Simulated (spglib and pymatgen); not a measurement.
Simulated powder pattern, Fe Kα, λ = 1.93735 Å (kinematic, ideal powder, no thermal factors, no anomalous dispersion; the 14 strongest lines at most, above 1 %, up to 2θ = 90°):

```tsv
2θ (°)	I/Imax (%)
18.45	17
20.88	56
23.87	100
30.66	29
31.10	63
37.39	13
38.46	44
47.05	9.3
48.87	24
55.84	18
58.65	10
58.77	15
61.04	11
62.57	18
```

Q: To which candidate does the pattern belong?
A) RbMnH2OF4, C2/c (No. 15), a = 13.9840 Å, b = 6.6825 Å, c = 10.8738 Å, α = γ = 90.00°, β = 104.24°
B) KMnH2OF4, C2/c (No. 15), a = 13.8474 Å, b = 6.3652 Å, c = 10.7270 Å, α = γ = 90.00°, β = 103.88°
C) MnTlH2OF4, C2/c (No. 15), a = 13.8457 Å, b = 6.7283 Å, c = 10.7545 Å, α = γ = 90.00°, β = 103.37°
D) MnNbH8(OF)5, P2₁ (No. 4), a = 5.7279 Å, b = 10.6891 Å, c = 7.7048 Å, α = γ = 90.00°, β = 108.01°

A: D, MnNbH8(OF)5, P2₁ (No. 4), a = 5.7279 Å, b = 10.6891 Å, c = 7.7048 Å, α = γ = 90.00°, β = 108.01°

Other candidates: KMnH2OF4, DFT-relaxed, Materials Project mp-505401; RbMnH2OF4, DFT-relaxed, Materials Project mp-541374; MnTlH2OF4, DFT-relaxed, Materials Project mp-695911.

Coordinates from mp-1221895 of the Materials Project (computed, not measured). Worked out with spglib and pymatgen to 0.01 Å.
